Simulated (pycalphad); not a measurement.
All values are pycalphad results on the COST 507 light-alloy database (1999) (1 atm), not direct measurements. These are 1990s assessments: newer ones move some temperatures and phases. Phase fractions are per mole of atoms.

Alloy Cu-6.4Mg (at.%). At 1250 K the liquid holds 7.74 and the fcc solid 1.02 at.% Mg; the final invariant liquid holds 20.9 at.%.

Task: Use the Scheil equation x_L = x₀ f_L^(k−1) with a constant partition coefficient to estimate the liquid left at the invariant point, and compare with a stepwise Scheil-Gulliver run on the full database.

Result: k = 0.13, so f_L = (20.9/6.4)^(1/(k − 1)) ≈ 0.26. The stepwise run (steps of 2 K), in which k changes along the path, leaves 0.23 at 999 K.
